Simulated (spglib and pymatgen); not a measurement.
# Tl3Pb in P6₃/mmc

Space group P6₃/mmc (No. 194); a = 7.081 Å, b = 7.081 Å, c = 5.590 Å, α = 90.00°, β = 90.00°, γ = 120.00°

| atom | site | symmetry | x | y | z |
|---|---|---|---|---|---|
| Tl | 6h | mm2 | 0.1675 | 0.3350 | 0.2500 |
| Pb | 2d | -6m2 | 0.6667 | 0.3333 | 0.2500 |

Question: What layers does a cut along (101) meet, and what is the surface unit cell?

Answer: Surface mesh 7.081 Å × 9.022 Å, angle 113.1°, area 58.76 Å². The stacking repeats (up to a lateral shift) every 4.131 Å. Layers (atoms within 0.1 Å grouped), per mesh:

| layer | height (Å) | atoms | gap to next (Å) |
|---|---|---|---|
| 1 | 0.00 | Tl2 | 0.68 |
| 2 | 0.68 | Tl2 | 1.38 |
| 3 | 2.06 | Tl Pb | 0.70 |
| 4 | 2.75 | Pb Tl | 1.38 |

Structure: Materials Project mp-983235, relaxed with DFT. Worked out with spglib and pymatgen to 0.01 Å.
